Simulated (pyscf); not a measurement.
## Hydrogen abstraction: H₂N–SiH(NH₂)–I + NH [triplet] → H₂N–Si•(NH₂)–I + amino radical (NH₂•)

Gas phase, triplet surface, charge 0. Bonds broken: Si1–H5. Bonds formed: H5–N10. Single points on ωB97X-D3(BJ)/def2-SVP structures (PySCF, gas phase).

Transition state (Å):

```xyz
11

Si    -0.6077     0.3291     0.0016
I      0.1624    -1.3650     1.6301
N      0.8190     0.7521    -0.8514
N     -1.7769    -0.1629    -1.1470
H     -1.4024     1.4062     0.9908
H      0.7748     1.3746    -1.6518
H      1.7282     0.7451    -0.4036
H     -1.5444    -0.8238    -1.8820
H     -2.7620    -0.1838    -0.9070
N     -2.0683     2.0943     1.9674
H     -1.5726     1.6159     2.7522
```

One imaginary mode, 1538i cm⁻¹; descent along it reached the two sides named, in the forms told below.

```tsv
bond	change	reactant side (Å)	saddle	product side
Si1–H5	breaks	1.484	1.664	3.9
H5–N10	forms	3.1	1.368	1.030
```

Electronic energies relative to the separated reactants (kcal/mol):

| level | barrier | reaction energy | reverse barrier |
|---|---|---|---|
| ωB97X-D3(BJ)/def2-TZVP | 7.8 | -3.9 | 11.7 |
| PBE/def2-TZVP | -2.5 | -11.6 | 9.0 |
| r²SCAN/def2-TZVP | 1.8 | -8.2 | 10.0 |
| B3LYP-D3(BJ)/def2-TZVP | 3.7 | -6.6 | 10.3 |
| PBE0-D3(BJ)/def2-TZVP | 3.4 | -6.7 | 10.2 |
| M06-2X/def2-TZVP | 8.1 | -4.2 | 12.3 |
| ωB97M-D3(BJ)/def2-TZVP | 9.1 | -2.2 | 11.3 |
| HF/def2-TZVP | 29.4 | +11.6 | 17.8 |

With ωB97M-D3(BJ)/def2-TZVP energies and thermal terms (ideal gas, 1 atm, RRHO with modes under 100 cm⁻¹ raised to 100, one conformer, R ln 2 for chiral ones without a mode under 150 cm⁻¹), in kcal/mol:

```csv
T (K),ΔH‡,ΔG‡,ΔH,ΔG
298,7.9,16.6,-0.5,-1.4
600,8.3,25.2,-0.7,-2.3
900,8.9,33.5,-1.2,-3.1
1200,9.4,41.7,-1.7,-3.6
```

On the product side the descent ends in a complex (not fully relaxed), 5.3 kcal/mol under the separated species and 17.0 kcal/mol under the saddle at ωB97X-D3(BJ)/def2-TZVP. At PBE the saddle lies under the separated reactants, which points to a path from their complex (located at ωB97X-D3(BJ) alone). H₂N–Si•(NH₂)–I + NH₂• also meet on a surface of lower spin, which isn't treated here. One saddle was located; it need not be the lowest between these sides. The angle at the transferred H is 169°. Elements past Kr carry the def2 core potentials, without spin-orbit coupling.
